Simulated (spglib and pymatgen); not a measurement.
Space group Pbcm (No. 57); a = 6.8161 Å, b = 13.4461 Å, c = 6.5879 Å, α = β = γ = 90.00°

```json
[
 {"atom": "K", "site": "4d", "symmetry": "..m", "x": "0.6160", "y": "0.3340", "z": "0.2500"},
 {"atom": "K", "site": "4d", "symmetry": "..m", "x": "0.1583", "y": "0.5085", "z": "0.2500"},
 {"atom": "Sn", "site": "4c", "symmetry": "2..", "x": "0.0955", "y": "0.2500", "z": "0.0000"},
 {"atom": "Bi", "site": "4d", "symmetry": "..m", "x": "0.3416", "y": "0.1068", "z": "0.2500"}
]
```

In the conventional cell, repeated periodically, the K atom at (0.1583, 0.5085, 0.2500) of the first cell is removed; no atom relaxes.

**Question.** What space group results, and how do the sites split?

**Answer.** Monoclinic, point group m (order 2, from 8), Pearson symbol mP15. Geometry alone; nothing is said of energy. Sites in one of the equivalent settings:

Space group Pm (No. 6); a = 6.816 Å, b = 6.588 Å, c = 13.446 Å, α = 90.00°, β = 90.00°, γ = 90.00°

```json
[
 {"atom": "K", "site": "1b", "symmetry": "m", "x": "0.6160", "y": "0.5000", "z": "0.3340"},
 {"atom": "K", "site": "1a", "symmetry": "m", "x": "0.3840", "y": "0.0000", "z": "0.6660"},
 {"atom": "K", "site": "1a", "symmetry": "m", "x": "0.6160", "y": "0.0000", "z": "0.1660"},
 {"atom": "K", "site": "1b", "symmetry": "m", "x": "0.3840", "y": "0.5000", "z": "0.8340"},
 {"atom": "K", "site": "1a", "symmetry": "m", "x": "0.1583", "y": "0.0000", "z": "0.9915"},
 {"atom": "K", "site": "1b", "symmetry": "m", "x": "0.8417", "y": "0.5000", "z": "0.0085"},
 {"atom": "K", "site": "1a", "symmetry": "m", "x": "0.8417", "y": "0.0000", "z": "0.4915"},
 {"atom": "Sn", "site": "2c", "symmetry": "1", "x": "0.0955", "y": "0.2500", "z": "0.2500"},
 {"atom": "Sn", "site": "2c", "symmetry": "1", "x": "0.9045", "y": "0.7500", "z": "0.7500"},
 {"atom": "Bi", "site": "1b", "symmetry": "m", "x": "0.6584", "y": "0.5000", "z": "0.6068"},
 {"atom": "Bi", "site": "1a", "symmetry": "m", "x": "0.3416", "y": "0.0000", "z": "0.3933"},
 {"atom": "Bi", "site": "1a", "symmetry": "m", "x": "0.6584", "y": "0.0000", "z": "0.8932"},
 {"atom": "Bi", "site": "1b", "symmetry": "m", "x": "0.3416", "y": "0.5000", "z": "0.1068"}
]
```

Coordinates from mp-31486 of the Materials Project (computed, not measured). By spglib and pymatgen, symprec 0.01 Å.
